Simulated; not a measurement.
A set of related cells and their band gap.

Cell A: SnSe (Pnma), 32 atoms in the cell, the relaxed perfect crystal repeated, atoms not moved again, k-point mesh 2×3×3 on the run's own vectors.

Cell B: a supercell of 32 sites of SnSe (Pnma) with Se on a Sn site (1 Sn at 2.58 Å); Sn on a Se site (1 Se at 2.58 Å and 5 Sn at 3.06–3.28 Å); the closest two of these centres are 2.6 Å apart; spin state with PBE: run without spin, k-point mesh 2×3×3.
```yaml
crystal:
  lattice:
    - [11.48487, 0.00000, 0.00000]
    - [0.00000, 8.33290, 0.00000]
    - [0.00000, 0.00000, 8.77950]
  atoms:
    - { symbol: Sn, position: [0.61773, 0.37500, 0.20923] }
    - { symbol: Sn, position: [0.36413, 0.10878, 0.27963] }
    - { symbol: Sn, position: [0.88428, 0.12744, 0.46001] }
    - { symbol: Sn, position: [0.11157, 0.37500, 0.04319] }
    - { symbol: Se, position: [0.12936, 0.11862, 0.24977] }
    - { symbol: Se, position: [0.85616, 0.37500, 0.24357] }
    - { symbol: Se, position: [0.35359, 0.37500, 0.00751] }
    - { symbol: Se, position: [0.64424, 0.12617, 0.49352] }
    - { symbol: Sn, position: [0.63612, 0.37500, 0.72152] }
    - { symbol: Sn, position: [0.36995, 0.12774, 0.79306] }
    - { symbol: Sn, position: [0.87657, 0.12272, 0.96077] }
    - { symbol: Se, position: [0.17353, 0.37500, 0.52562] }
    - { symbol: Se, position: [0.13304, 0.11899, 0.76739] }
    - { symbol: Se, position: [0.86986, 0.37500, 0.74053] }
    - { symbol: Sn, position: [0.39776, 0.37500, 0.51631] }
    - { symbol: Se, position: [0.63810, 0.12498, 0.99364] }
    - { symbol: Sn, position: [0.62354, 0.87500, 0.21841] }
    - { symbol: Sn, position: [0.36413, 0.64122, 0.27963] }
    - { symbol: Sn, position: [0.88428, 0.62256, 0.46001] }
    - { symbol: Sn, position: [0.12483, 0.87500, 0.01726] }
    - { symbol: Se, position: [0.12936, 0.63138, 0.24977] }
    - { symbol: Se, position: [0.85838, 0.87500, 0.24115] }
    - { symbol: Se, position: [0.36522, 0.87500, 0.01495] }
    - { symbol: Se, position: [0.64424, 0.62383, 0.49352] }
    - { symbol: Sn, position: [0.61495, 0.87500, 0.70421] }
    - { symbol: Sn, position: [0.36995, 0.62226, 0.79306] }
    - { symbol: Sn, position: [0.87657, 0.62728, 0.96077] }
    - { symbol: Sn, position: [0.11251, 0.87500, 0.54941] }
    - { symbol: Se, position: [0.13304, 0.63101, 0.76739] }
    - { symbol: Se, position: [0.85288, 0.87500, 0.74466] }
    - { symbol: Se, position: [0.35205, 0.87500, 0.50691] }
    - { symbol: Se, position: [0.63810, 0.62502, 0.99364] }
```

Plane-wave PAW calculations with the program, its default PAW set, cutoff 500 eV. The structures are at rest with PBE+D3(BJ), within the held lattices; other levels are single points on them. Neutral cells; Fermi-Dirac smearing of at most 0.05 eV in the solids, energies taken to zero width. The lattices are those relaxed with PBE+D3(BJ), so at other levels the solids can be strained. Larger cells are relaxed on a coarser mesh till forces fall under 0.03 eV/Å, which some starts already meet. No structure search was made; lower ones may exist. The runs are scalar-relativistic, without spin-orbit coupling. Values are for these cell sizes. A dispersion term ran beside these levels; it doesn't touch the electrons. Gaps are highest filled to lowest empty Kohn-Sham level on the run's k-point mesh, states of defects and surfaces included; edges off the mesh make the true gap smaller, and under 0.08 eV counts as none; a gap is called direct where the least direct separation is within 0.02 eV of it.

Q: Predict the band gap (eV) of each cell with r2SCAN.

A: 
| cell | r2SCAN |
|---|---|
| A | 0.73 |
| B | none |

With r2SCAN the value of A exceeds that of B by 0.73 eV.
